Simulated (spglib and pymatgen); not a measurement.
```yaml
crystal:
  lattice:
    - [4.93731, 0.00000, 0.00000]
    - [-2.46866, 4.27584, 0.00000]
    - [0.00000, 0.00000, 3.89552]
  atoms:
    - { symbol: Eu, position: [0.00000, 0.00000, 0.00000] }
    - { symbol: Ni, position: [0.00000, 0.50000, 0.50000] }
    - { symbol: Ni, position: [0.50000, 0.00000, 0.50000] }
    - { symbol: Ni, position: [0.50000, 0.50000, 0.50000] }
    - { symbol: Ni, position: [0.33333, 0.66667, 0.00000] }
    - { symbol: Ni, position: [0.66667, 0.33333, 0.00000] }
```

Problem. Give the reciprocal lattice vectors (with 2π) and the volume of the Brillouin zone.

Solution. rows in 1/Å:
```
1.2726  0.7347  0.0000
0.0000  1.4695  0.0000
0.0000  0.0000  1.6129
```

Zone volume 3.016 Å⁻³.

Problem. Reduce the Γ-centred 10×10×11 Monkhorst–Pack mesh by symmetry and time reversal: how many points are left?

Solution. 84 of 1100.

Coordinates from mp-22311 of the Materials Project (computed, not measured). Worked out with spglib and pymatgen to 0.01 Å.
